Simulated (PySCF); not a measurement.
Gas-phase reaction: I₂ + 2 HOCl = 2 HOI + Cl₂

Method: PySCF energies (xtb for GFN2) plus ideal-gas RRHO corrections (1 bar). † marks an energy on the PBE0/def2-TZVP geometry and frequencies; other levels use their own. CCSD(T) freezes the core. All species are closed-shell singlets. B3LYP is the form with VWN-RPA correlation. I: scalar-relativistic def2 core potential, no spin-orbit coupling. CCSD(T) isn't extrapolated to the basis-set limit; its ΔH°(298 K) is -1.6 kJ in def2-SVP and -28.6 kJ in def2-TZVPP. The harmonic model lacks anharmonicity and excited electronic states, which grow with temperature; levels with a mode under 35 cm⁻¹ are left out.

ΔH° and ΔS° at 298 K: B3LYP/def2-TZVP† -28 kJ, -1 J/K; CCSD(T)/def2-TZVPP† -29 kJ, -1 J/K; GFN2-xTB 2 kJ, 1 J/K; HF/def2-TZVP† -12 kJ, -1 J/K.

### Question
With the heat capacities included, give log10 K (1 bar) at 500, 600, 800, 1000, 2500 K from B3LYP/def2-TZVP†, CCSD(T)/def2-TZVPP†, GFN2-xTB, HF/def2-TZVP†.

### Answer
```
T (K)  B3LYP/def2-TZVP†  CCSD(T)/def2-TZVPP†  GFN2-xTB  HF/def2-TZVP†
-----  ----------------  -------------------  --------  -------------
500                 2.9                  3.0      -0.2            1.2
600                 2.4                  2.5      -0.1            1.0
800                 1.8                  1.9       0.0            0.8
1000                1.5                  1.5       0.0            0.6
2500                0.6                  0.7       0.1            0.3
```
